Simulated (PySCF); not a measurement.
Level of theory: PBE-D3(BJ)/def2-TZVP // PBE-D3(BJ)/def2-SVP run with PySCF. All species are isolated molecules in the gas phase. One relaxed conformer stands for a flexible species; it need not be the lowest. 

Reference species: [Zr(OH)4] (neutral, multiplicity 1).

```
Item                                                             Value
------------------------------------------------------------  --------
mean distance from the central atom to its bonded neighbours   1.939 Å
LUMO                                                          -0.64 eV
HOMO–LUMO gap                                                  6.12 eV
coordination number                                                  4
```

Changed species: [Zr(NH2)4] (4 of 4 OH replaced by NH2; the reference has 0 of 4 OH replaced by NH2).

Q: Predict the effect on the mean distance from the central atom to its bonded neighbours, LUMO, HOMO–LUMO gap and coordination number.

A: the mean distance from the central atom to its bonded neighbours goes up by 0.120 Å, to 2.059 Å; the LUMO decreases by 0.20 eV, to -0.84 eV; the HOMO–LUMO gap falls by 1.62 eV, to 4.50 eV; the coordination number hardly moves.
